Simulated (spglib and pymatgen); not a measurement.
Space group Pmn2₁ (No. 31); a = 9.0854 Å, b = 7.6739 Å, c = 7.3425 Å, α = 90.00°, β = 90.00°, γ = 90.00°

```
atom  site  symmetry       x       y       z
----  ----  --------  ------  ------  ------
Zn      2a       m..  0.0000  0.3285  0.8763
Ag      4b         1  0.2535  0.1756  0.3728
I       2a       m..  0.0000  0.6439  0.0179
I       2a       m..  0.0000  0.3437  0.5193
I       4b         1  0.2446  0.1794  0.9867
```

Question: List the spots of the zero-order Laue zone for the beam along [011].

Answer: one of each Friedel pair, out to 0.57 1/Å (kinematic intensities, thin crystal, no double diffraction; above 0.5 % of the strongest):

```json
[
 {"hkl": "0 1 -1", "g (1/Å)": "0.188", "d (Å)": "5.305", "I (%)": "2.1"},
 {"hkl": "200", "g (1/Å)": "0.220", "d (Å)": "4.543", "I (%)": "6.4"},
 {"hkl": "2 1 -1", "g (1/Å)": "0.290", "d (Å)": "3.451", "I (%)": "29"},
 {"hkl": "2 -1 1", "g (1/Å)": "0.290", "d (Å)": "3.451", "I (%)": "29"},
 {"hkl": "0 2 -2", "g (1/Å)": "0.377", "d (Å)": "2.653", "I (%)": "17"},
 {"hkl": "3 1 -1", "g (1/Å)": "0.380", "d (Å)": "2.630", "I (%)": "0.6"},
 {"hkl": "3 -1 1", "g (1/Å)": "0.380", "d (Å)": "2.630", "I (%)": "0.6"},
 {"hkl": "1 2 -2", "g (1/Å)": "0.393", "d (Å)": "2.546", "I (%)": "0.7"},
 {"hkl": "1 -2 2", "g (1/Å)": "0.393", "d (Å)": "2.546", "I (%)": "0.7"},
 {"hkl": "2 2 -2", "g (1/Å)": "0.437", "d (Å)": "2.291", "I (%)": "3.9"},
 {"hkl": "2 -2 2", "g (1/Å)": "0.437", "d (Å)": "2.291", "I (%)": "3.9"},
 {"hkl": "400", "g (1/Å)": "0.440", "d (Å)": "2.271", "I (%)": "100"},
 {"hkl": "4 1 -1", "g (1/Å)": "0.479", "d (Å)": "2.088", "I (%)": "1.0"},
 {"hkl": "4 -1 1", "g (1/Å)": "0.479", "d (Å)": "2.088", "I (%)": "1.0"},
 {"hkl": "0 3 -3", "g (1/Å)": "0.565", "d (Å)": "1.768", "I (%)": "2.5"}
]
```

Structure: Materials Project mp-1104888, relaxed with DFT. By spglib and pymatgen, symprec 0.01 Å.
